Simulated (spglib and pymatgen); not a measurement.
Space group Imm2 (No. 44); a = 4.327 Å, b = 4.456 Å, c = 14.975 Å, α = β = γ = 90.00°

```tsv
atom	site	symmetry	x	y	z
La	2a	mm2	0.0000	0.0000	0.3784
La	2b	mm2	0.5000	0.0000	0.1219
Al	2b	mm2	0.0000	0.5000	0.2081
Ge	2a	mm2	0.0000	0.0000	0.9591
Ge	2a	mm2	0.0000	0.0000	0.7905
Ge	2b	mm2	0.0000	0.5000	0.0420
```

Q: What layers does a cut along (100) meet, and what is the surface unit cell?

A: Surface mesh 4.456 Å × 14.975 Å, angle 90.0°, area 66.73 Å². The stacking repeats (up to a lateral shift) every 2.164 Å. Layers (atoms within 0.1 Å grouped), per mesh:

```csv
layer,height (Å),atoms,gap to next (Å)
1,0.00,Al Ge3 La2,2.16
```

The structure is the DFT-relaxed one (GGA, GGA+U or r2SCAN) of Materials Project entry mp-1223261. Worked out with spglib and pymatgen to 0.01 Å.
